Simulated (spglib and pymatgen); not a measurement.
The cell below is in an arbitrary setting: basis, origin, orientation and order of atoms are not standard.

```xyz
10
Lattice="5.4705 -5.4769 -6.6397 11.1459 4.4468 6.1097 0.0442 6.1106 10.9579" Properties=species:S:1:pos:R:3 pbc="T T T"
I      9.3177     4.0440     8.0046
I      7.1617     2.0380     5.3808
Mn    11.0774     8.0029    13.0674
Mn    13.8126     5.2644     9.7475
Sb     4.1941     3.8540     7.5292
Sb    12.2852     2.2279     5.8562
Se    16.0474     4.1686     8.4717
Se     7.3320     6.0808    10.4761
Se    11.5779     6.3602    11.0234
Se     3.6768     5.4781     9.5490
```

Question: Find the space group, the conventional cell and the occupied Wyckoff positions.

Answer: Monoclinic, point group 2/m, Pearson symbol mS20; the primitive cell holds 10 atoms. Sites, in one of the equivalent choices of origin:

Space group C2/m (No. 12); a = 13.466 Å, b = 4.063 Å, c = 10.198 Å, α = γ = 90.00°, β = 91.65°

```tsv
atom	site	symmetry	x	y	z
Mn	2a	2/m	0.0000	0.0000	0.0000
Mn	2c	2/m	0.5000	0.5000	0.5000
Sb	4i	m	0.2926	0.0000	0.6831
Se	4i	m	0.0732	0.0000	0.2595
Se	4i	m	0.3634	0.0000	0.4442
I	4i	m	0.3666	0.0000	0.0748
```

The structure is the DFT-relaxed one (GGA, GGA+U or r2SCAN) of Materials Project entry mp-570268. Analysis: spglib and pymatgen, 0.01 Å.
